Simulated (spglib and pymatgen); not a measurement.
# GdReB4: a form to analyse

This cell was written in a non-standard basis with a shifted origin.

```cif
data_B16Gd4Re4
_chemical_formula_sum 'B16 Gd4 Re4'
_space_group_name_H-M_alt 'P 1'
_space_group_IT_number 1
_cell_length_a 7.00913
_cell_length_b 5.99648
_cell_length_c 11.59590
_cell_angle_alpha 90.000
_cell_angle_beta 90.000
_cell_angle_gamma 31.182
loop_
_space_group_symop_operation_xyz
  'x, y, z'
loop_
_atom_site_label
_atom_site_type_symbol
_atom_site_fract_x
_atom_site_fract_y
_atom_site_fract_z
_atom_site_occupancy
B1 B 0.56383 0.79621 0.94363 1
B2 B 0.56383 0.07197 0.00681 1
B3 B 0.56383 0.04736 0.42832 1
B4 B 0.56383 0.95696 0.28394 1
B5 B 0.56383 0.54736 0.02212 1
B6 B 0.56383 0.64803 0.29101 1
B7 B 0.56383 0.32082 0.92832 1
B8 B 0.56383 0.41122 0.78394 1
B9 B 0.56383 0.29621 0.50681 1
B10 B 0.56383 0.45696 0.16650 1
B11 B 0.56383 0.14803 0.15943 1
B12 B 0.56383 0.57197 0.44363 1
B13 B 0.56383 0.72015 0.79101 1
B14 B 0.56383 0.22015 0.65943 1
B15 B 0.56383 0.91122 0.66650 1
B16 B 0.56383 0.82082 0.52212 1
Gd1 Gd 0.06383 0.56023 0.82470 1
Gd2 Gd 0.06383 0.30795 0.12574 1
Gd3 Gd 0.06383 0.80795 0.32470 1
Gd4 Gd 0.06383 0.06023 0.62574 1
Re1 Re 0.06383 0.80205 0.06194 1
Re2 Re 0.06383 0.30205 0.38850 1
Re3 Re 0.06383 0.06613 0.88850 1
Re4 Re 0.06383 0.56613 0.56194 1
```

**Question.** What is the symmetry of this crystal? Give space group, standard cell and sites.

**Answer.** Orthorhombic, point group mmm, Pearson symbol oP24; the primitive cell holds 24 atoms. Sites, in one of the equivalent choices of origin:

Space group Pbam (No. 55); a = 5.9965 Å, b = 11.5959 Å, c = 3.6291 Å, α = 90.00°, β = 90.00°, γ = 90.00°

| atom | site | symmetry | x | y | z |
|---|---|---|---|---|---|
| Gd | 4g | ..m | 0.1261 | 0.1505 | 0.0000 |
| Re | 4g | ..m | 0.1320 | 0.4133 | 0.0000 |
| B | 4h | ..m | 0.2861 | 0.3158 | 0.5000 |
| B | 4h | ..m | 0.3621 | 0.4684 | 0.5000 |
| B | 4h | ..m | 0.3867 | 0.0469 | 0.5000 |
| B | 4h | ..m | 0.4771 | 0.1913 | 0.5000 |

Structure: Materials Project mp-1191130, relaxed with DFT. Analysis: spglib and pymatgen, 0.01 Å.
